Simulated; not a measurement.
Input (B3LYP/LANL2DZ): The .json file is the Basis Set Exchange's LANL2DZ.

Input for the program:
```yaml
crystal:
  periodic: [false, false, false]
  atoms:
    - {symbol: C, position_ang: [2.54103258, 0.05132210, -0.59560414]}
    - {symbol: C, position_ang: [1.14791260, 0.49353876, -0.85124403]}
    - {symbol: C, position_ang: [0.08739898, -0.19980636, 0.02071572]}
    - {symbol: C, position_ang: [0.28301284, 0.15051295, 1.49606608]}
    - {symbol: C, position_ang: [-1.32139996, 0.14446140, -0.47608797]}
    - {symbol: C, position_ang: [-2.44716170, -0.60875689, 0.22786842]}
    - {symbol: H, position_ang: [3.38311664, 0.69923804, -0.79448809]}
    - {symbol: H, position_ang: [2.74971677, -0.97736411, -0.33030100]}
    - {symbol: H, position_ang: [1.06782513, 1.57963472, -0.72370126]}
    - {symbol: H, position_ang: [0.89128803, 0.30998714, -1.90814341]}
    - {symbol: H, position_ang: [0.22630662, -1.28266885, -0.09503282]}
    - {symbol: H, position_ang: [1.30398554, -0.06355161, 1.81538013]}
    - {symbol: H, position_ang: [-0.39346564, -0.41083081, 2.14093727]}
    - {symbol: H, position_ang: [0.09940686, 1.21616258, 1.66292794]}
    - {symbol: H, position_ang: [-1.37097887, -0.06416655, -1.54931427]}
    - {symbol: H, position_ang: [-1.47927914, 1.22369596, -0.36851189]}
    - {symbol: H, position_ang: [-2.29681252, -1.68933742, 0.16045827]}
    - {symbol: H, position_ang: [-2.51269251, -0.34865773, 1.28519622]}
    - {symbol: H, position_ang: [-3.41318877, -0.37977299, -0.22569165]}
basis:
  gaussian:
    orbitals: LANL2DZ.json
hamiltonian:
  xc: {name: B3LYP}
magnetization: {spin_polarized: true, initial_magnetization: 1}
relax: {f_tol: 0.003, max_steps: 120}
```

Output:

```
Functional definition: B3LYP
integrals: 0.04 GiB planned
1100 factors; integrals over basis functions are off by at most 3.2e-4 eV
mean field: 0.55 GiB planned
mean field evaluation 1: about -6419.1712 eV, gradient 4.8e1 eV
mean field evaluation 2: about -6413.5421 eV, gradient 5.8e1 eV
mean field evaluation 4: about -6432.0713 eV, gradient 2.1e0 eV
mean field evaluation 8: about -6432.0664 eV, gradient 5.6e-2 eV
mean field evaluation 16: about -6432.0664 eV, gradient 2.7e-5 eV
mean field -6432.06641303 eV, -236.3740808678 hartree, gradient 1.4e-5 eV, S^2 0.753420; 0 other end points of the search recorded, 0 dependent functions left out
the calculation of the forces begins
reference -6432.06667430 eV, -236.3740904693 hartree; 25, 24 occupied and 55, 56 virtual orbitals, 1100 factors
relax step   1: F+E_penalty+E_count = -6432.06641303 eV  Δ(F+E_penalty+E_count) = +0.000e0 eV  max|allowed force component| = 3.536e-1 eV/Å  Δτ_max = 0.0000 Å  (30 SCF iters, accepted)
these checks for a lower state are left out or cut short: starts, cluster_reference, orbital_swaps, neighbouring_geometries, increment
integrals: 0.04 GiB planned
1100 factors; integrals over basis functions are off by at most 3.2e-4 eV
mean field: 0.55 GiB planned
mean field -6432.09730890 eV, -236.3752162699 hartree, gradient 2.0e-5 eV, S^2 0.753505; 0 other end points of the search recorded, 0 dependent functions left out
the calculation of the forces begins
reference -6432.09757054 eV, -236.3752258851 hartree; 25, 24 occupied and 55, 56 virtual orbitals, 1100 factors
relax step   2: F+E_penalty+E_count = -6432.09730890 eV  Δ(F+E_penalty+E_count) = -3.090e-2 eV  max|allowed force component| = 1.406e-1 eV/Å  Δτ_max = 0.0285 Å  (29 SCF iters, accepted)
these checks for a lower state are left out or cut short: starts, cluster_reference, orbital_swaps, neighbouring_geometries, increment
integrals: 0.04 GiB planned
1100 factors; integrals over basis functions are off by at most 3.2e-4 eV
mean field: 0.55 GiB planned
mean field -6432.10114157 eV, -236.3753571178 hartree, gradient 1.4e-5 eV, S^2 0.753528; 0 other end points of the search recorded, 0 dependent functions left out
the calculation of the forces begins
reference -6432.10140306 eV, -236.3753667277 hartree; 25, 24 occupied and 55, 56 virtual orbitals, 1100 factors
relax step   3: F+E_penalty+E_count = -6432.10114157 eV  Δ(F+E_penalty+E_count) = -3.833e-3 eV  max|allowed force component| = 3.449e-2 eV/Å  Δτ_max = 0.0156 Å  (25 SCF iters, accepted)
these checks for a lower state are left out or cut short: starts, cluster_reference, orbital_swaps, neighbouring_geometries, increment
integrals: 0.04 GiB planned
1100 factors; integrals over basis functions are off by at most 3.2e-4 eV
mean field: 0.55 GiB planned
mean field evaluation 32: about -6432.1298 eV, gradient 1.6e-1 eV
mean field -6432.10128688 eV, -236.3753624580 hartree, gradient 9.9e-6 eV, S^2 0.753529; 0 other end points of the search recorded, 0 dependent functions left out
the calculation of the forces begins
reference -6432.10154831 eV, -236.3753720654 hartree; 25, 24 occupied and 55, 56 virtual orbitals, 1100 factors
relax step   4: F+E_penalty+E_count = -6432.10128688 eV  Δ(F+E_penalty+E_count) = -1.453e-4 eV  max|allowed force component| = 1.180e-2 eV/Å  Δτ_max = 0.0060 Å  (24 SCF iters, accepted)
these checks for a lower state are left out or cut short: starts, cluster_reference, orbital_swaps, neighbouring_geometries, increment
integrals: 0.04 GiB planned
1100 factors; integrals over basis functions are off by at most 3.2e-4 eV
mean field: 0.55 GiB planned
mean field -6432.10134272 eV, -236.3753645100 hartree, gradient 1.7e-5 eV, S^2 0.753528; 0 other end points of the search recorded, 0 dependent functions left out
the calculation of the forces begins
reference -6432.10160406 eV, -236.3753741140 hartree; 25, 24 occupied and 55, 56 virtual orbitals, 1100 factors
relax step   5: F+E_penalty+E_count = -6432.10134272 eV  Δ(F+E_penalty+E_count) = -5.584e-5 eV  max|allowed force component| = 3.142e-3 eV/Å  Δτ_max = 0.0052 Å  (23 SCF iters, accepted)
these checks for a lower state are left out or cut short: starts, cluster_reference, orbital_swaps, neighbouring_geometries, increment
integrals: 0.04 GiB planned
1100 factors; integrals over basis functions are off by at most 3.2e-4 eV
mean field: 0.55 GiB planned
mean field -6432.10142616 eV, -236.3753675764 hartree, gradient 2.2e-5 eV, S^2 0.753528; 0 other end points of the search recorded, 0 dependent functions left out
the calculation of the forces begins
reference -6432.10168711 eV, -236.3753771661 hartree; 25, 24 occupied and 55, 56 virtual orbitals, 1100 factors
relax step   6: F+E_penalty+E_count = -6432.10142616 eV  Δ(F+E_penalty+E_count) = -8.344e-5 eV  max|allowed force component| = 6.131e-3 eV/Å  Δτ_max = 0.0175 Å  (24 SCF iters, accepted)
these checks for a lower state are left out or cut short: starts, cluster_reference, orbital_swaps, neighbouring_geometries, increment
integrals: 0.04 GiB planned
1100 factors; integrals over basis functions are off by at most 3.3e-4 eV
mean field: 0.55 GiB planned
mean field -6432.10149879 eV, -236.3753702454 hartree, gradient 2.7e-5 eV, S^2 0.753535; 0 other end points of the search recorded, 0 dependent functions left out
the calculation of the forces begins
reference -6432.10175874 eV, -236.3753797986 hartree; 25, 24 occupied and 55, 56 virtual orbitals, 1100 factors
relax step   7: F+E_penalty+E_count = -6432.10149879 eV  Δ(F+E_penalty+E_count) = -7.263e-5 eV  max|allowed force component| = 3.386e-2 eV/Å  Δτ_max = 0.0423 Å  (27 SCF iters, accepted)
these checks for a lower state are left out or cut short: starts, cluster_reference, orbital_swaps, neighbouring_geometries, increment
integrals: 0.04 GiB planned
1100 factors; integrals over basis functions are off by at most 3.3e-4 eV
mean field: 0.55 GiB planned
mean field -6432.10152543 eV, -236.3753712245 hartree, gradient 1.8e-5 eV, S^2 0.753533; 0 other end points of the search recorded, 0 dependent functions left out
the calculation of the forces begins
reference -6432.10178551 eV, -236.3753807822 hartree; 25, 24 occupied and 55, 56 virtual orbitals, 1100 factors
relax step   8: F+E_penalty+E_count = -6432.10152543 eV  Δ(F+E_penalty+E_count) = -2.664e-5 eV  max|allowed force component| = 9.838e-3 eV/Å  Δτ_max = 0.0058 Å  (23 SCF iters, accepted)
these checks for a lower state are left out or cut short: starts, cluster_reference, orbital_swaps, neighbouring_geometries, increment
integrals: 0.04 GiB planned
1100 factors; integrals over basis functions are off by at most 3.3e-4 eV
mean field: 0.55 GiB planned
mean field evaluation 64: about -6432.1015 eV, gradient 6.8e-2 eV
mean field -6432.10153480 eV, -236.3753715688 hartree, gradient 6.3e-5 eV, S^2 0.753530; 0 other end points of the search recorded, 0 dependent functions left out
the calculation of the forces begins
reference -6432.10179480 eV, -236.3753811236 hartree; 25, 24 occupied and 55, 56 virtual orbitals, 1100 factors
relax step   9: F+E_penalty+E_count = -6432.10153480 eV  Δ(F+E_penalty+E_count) = -9.370e-6 eV  max|allowed force component| = 1.521e-3 eV/Å  Δτ_max = 0.0034 Å  (21 SCF iters, accepted)
these checks for a lower state are left out or cut short: starts, cluster_reference, orbital_swaps, neighbouring_geometries, increment
integrals: 0.04 GiB planned
1100 factors; integrals over basis functions are off by at most 3.3e-4 eV
mean field: 0.55 GiB planned
mean field -6432.10153749 eV, -236.3753716678 hartree, gradient 9.6e-6 eV, S^2 0.753531; 0 other end points of the search recorded, 0 dependent functions left out
the calculation of the forces begins
reference -6432.10179736 eV, -236.3753812178 hartree; 25, 24 occupied and 55, 56 virtual orbitals, 1100 factors
relax step  10: F+E_penalty+E_count = -6432.10153749 eV  Δ(F+E_penalty+E_count) = -2.694e-6 eV  max|allowed force component| = 1.975e-3 eV/Å  Δτ_max = 0.0075 Å  (22 SCF iters, accepted)
integrals: 0.04 GiB planned
1100 factors; integrals over basis functions are off by at most 3.3e-4 eV
mean field: 0.55 GiB planned
mean field -6432.10153749 eV, -236.3753716678 hartree, gradient 9.6e-6 eV, S^2 0.753531; 1 other end points of the search recorded, 0 dependent functions left out
the calculation of the forces begins
reference -6432.10179736 eV, -236.3753812178 hartree; 25, 24 occupied and 55, 56 virtual orbitals, 1100 factors
Total energy: -6432.10179736 eV, -236.3753812178 hartree
Atom 0 at     2.570808     0.036644    -0.616176 Å, force     0.000088     0.000155     0.000898 eV/Å
Atom 1 at     1.159972     0.496868    -0.864728 Å, force    -0.001975     0.000117    -0.000012 eV/Å
Atom 2 at     0.088890    -0.200857     0.024846 Å, force     0.001861    -0.000078    -0.000113 eV/Å
Atom 3 at     0.286722     0.167370     1.513179 Å, force    -0.000056     0.000208     0.000442 eV/Å
Atom 4 at    -1.335576     0.146115    -0.480692 Å, force    -0.000510     0.000946    -0.000860 eV/Å
Atom 5 at    -2.472700    -0.620089     0.228397 Å, force    -0.000143    -0.000665     0.000623 eV/Å
Atom 6 at     3.417341     0.712197    -0.724158 Å, force    -0.000644    -0.000501    -0.000139 eV/Å
Atom 7 at     2.781742    -1.013838    -0.417589 Å, force     0.000560    -0.000003    -0.000375 eV/Å
Atom 8 at     1.091598     1.588085    -0.728449 Å, force     0.000012    -0.000286    -0.000344 eV/Å
Atom 9 at     0.892738     0.312332    -1.924438 Å, force     0.000606     0.000177     0.000272 eV/Å
Atom 10 at     0.228858    -1.290665    -0.082447 Å, force    -0.000287    -0.000010    -0.000099 eV/Å
Atom 11 at     1.316646    -0.037656     1.831577 Å, force    -0.000317     0.000003     0.000046 eV/Å
Atom 12 at    -0.387410    -0.400055     2.166460 Å, force     0.000152    -0.000105    -0.000134 eV/Å
Atom 13 at     0.092457     1.238146     1.674412 Å, force     0.000149    -0.000198    -0.000220 eV/Å
Atom 14 at    -1.386121    -0.065587    -1.560454 Å, force     0.000171    -0.000024     0.000125 eV/Å
Atom 15 at    -1.499410     1.230323    -0.369051 Å, force    -0.000036    -0.000221     0.000075 eV/Å
Atom 16 at    -2.319751    -1.706099     0.154651 Å, force    -0.000012     0.000216     0.000032 eV/Å
Atom 17 at    -2.535972    -0.361985     1.292712 Å, force     0.000086     0.000112    -0.000141 eV/Å
Atom 18 at    -3.444809    -0.387609    -0.226623 Å, force     0.000294     0.000156    -0.000076 eV/Å
Dipole moment:    -0.059739     0.006384    -0.038756 e Å
```

The geometry given is a B3LYP-D3(BJ)/def2-TZVP minimum.
